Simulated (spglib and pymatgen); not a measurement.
Total pair distribution g(r) of the ideal crystal, all pairs weighted alike, broadened by a Gaussian of σ = 0.08 Å:

```
r (Å) | g(r)
      1.2 |  0.00
      1.3 | # 0.05
      1.4 | ######### 0.72
      1.5 | ############################## 2.37
      1.6 | ##################### 1.67
      1.7 | ### 0.26
      1.8 | ## 0.14
      1.9 | ############ 0.97
      2.0 | ######################### 1.99
      2.1 | ###################### 1.73
      2.2 | ########## 0.75
      2.3 | ### 0.23
      2.4 | ######### 0.67
      2.5 | ################# 1.33
      2.6 | ############## 1.08
      2.7 | ####### 0.54
      2.8 | ##### 0.36
      2.9 | ###### 0.51
      3.0 | ############ 0.96
      3.1 | ################# 1.38
      3.2 | ################# 1.36
      3.3 | ############ 0.99
      3.4 | ######## 0.65
      3.5 | ########## 0.77
      3.6 | ############## 1.14
      3.7 | ################# 1.31
      3.8 | ############ 0.92
      3.9 | ####### 0.53
      4.0 | ######### 0.71
      4.1 | ############# 0.99
      4.2 | ############ 0.95
      4.3 | ############ 0.96
      4.4 | ############# 1.06
      4.5 | ################ 1.30
      4.6 | ################ 1.23
      4.7 | ################# 1.31
      4.8 | ################# 1.36
      4.9 | ############ 0.99
      5.0 | ############## 1.08
      5.1 | ############### 1.22
      5.2 | ############# 1.02
      5.3 | ################ 1.23
      5.4 | ############### 1.17
      5.5 | ############# 1.06
      5.6 | ########### 0.87
      5.7 | ######### 0.74
      5.8 | ########### 0.84
      5.9 | ########### 0.91
      6.0 | ############ 0.98
```

Question: Pick the candidate that matches the pair distribution.
A. BPO4, P3₁21 (No. 152), a = b = 4.4610 Å, c = 9.9120 Å, α = β = 90.00°, γ = 120.00°
B. FePO4, P6₄22 (No. 181), a = b = 5.3138 Å, c = 11.7111 Å, α = β = 90.00°, γ = 120.00°
C. Mg3(PO4)2, P2₁/c (No. 14), a = 5.0798 Å, b = 8.1909 Å, c = 8.8338 Å, α = γ = 90.00°, β = 121.00°
D. FePO4, P3₁21 (No. 152), a = b = 5.0492 Å, c = 11.2724 Å, α = β = 90.00°, γ = 120.00°

Answer: C, Mg3(PO4)2, P2₁/c (No. 14), a = 5.0798 Å, b = 8.1909 Å, c = 8.8338 Å, α = γ = 90.00°, β = 121.00°

Other candidates: BPO4, DFT-relaxed, Materials Project mp-11653; FePO4, DFT-relaxed, Materials Project mp-19752; FePO4, DFT-relaxed, Materials Project mp-19109.

Coordinates from mp-14396 of the Materials Project (computed, not measured). Analysis: spglib and pymatgen, 0.01 Å.
